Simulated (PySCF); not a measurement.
Gas-phase reaction: CF₄ + 5 CH₄ = 4 HF + 2 C₃H₈

Method: PySCF energies (xtb for GFN2) plus ideal-gas RRHO corrections (1 bar). 'Table' is the NASA 1993 thermochemical table (part measured, part estimated). † marks an energy on the PBE0/def2-TZVP geometry and frequencies; other levels use their own. MP2 freezes the core. All species are closed-shell singlets. MP2 isn't extrapolated to the basis-set limit.

GFN2-xTB gives ΔH°(298 K) = 162.1 kJ.

Q: What does MP2/def2-TZVPP† give, and where does the table lie?

A: MP2/def2-TZVPP†: -8.1 kJ. Table: 6.5 kJ.
